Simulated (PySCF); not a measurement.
Gas-phase reaction: 3 Al + CH3C(CH3)2CH3 + 3 CH3NH2 → 3 Al(CH3)2NH2 + C2H3 (vinyl)

Computed with PySCF and rigid-rotor harmonic-oscillator thermochemistry at 1 bar. † marks an energy on the PBE0/def2-TZVP geometry and frequencies; other levels use their own. 6-31G* has spherical d functions here. Open shells (unrestricted): Al (multiplicity 2, electronic degeneracy 6), C2H3 (vinyl) (multiplicity 2); the rest are closed-shell singlets. Spin-orbit splitting is ignored; it lowers the true energy and changes the entropy of Al. B3LYP is the form with VWN-RPA correlation. Methyl groups turn as free rotors in Al(CH3)2NH2. Al(CH3)2NH2: computed as isolated molecules; such fragments, hydroxides, amides, oligomers or adducts are transient or little studied in the gas. The harmonic model lacks anharmonicity and excited electronic states, which grow with temperature; levels with a mode under 35 cm⁻¹ are left out. Internal rotation in CH3C(CH3)2CH3, CH3NH2 is treated as a harmonic vibration of one conformer, which makes the entropy rough.

```
level               ΔE electronic, kJ  ΔH°(298 K), kJ  ΔS°(298 K), J/K  ΔG°(1000 K), kJ
------------------  -----------------  --------------  ---------------  ---------------
B3LYP/6-31G*                     -669            -734             -253             -505
B3LYP/def2-TZVP†                 -789            -855             -254             -625
BLYP/def2-TZVP†                  -785            -851             -254             -622
M06-2X/def2-TZVP†                -841            -907             -254             -678
PBE/def2-SVP                     -743            -805             -246             -583
PBE/def2-TZVP†                   -773            -839             -254             -610
PBE0/def2-TZVP                   -767            -833             -254             -603
r2SCAN/def2-TZVP†                -868            -934             -254             -705
LDA/def2-TZVP†                   -811            -878             -254             -648
ωB97M-V/def2-TZVP†               -820            -886             -254             -657
ωB97X-V/def2-TZVP†               -810            -876             -254             -647
```
ΔH° is lowest at r2SCAN/def2-TZVP† and highest at B3LYP/6-31G*. No reference value is set beside these.
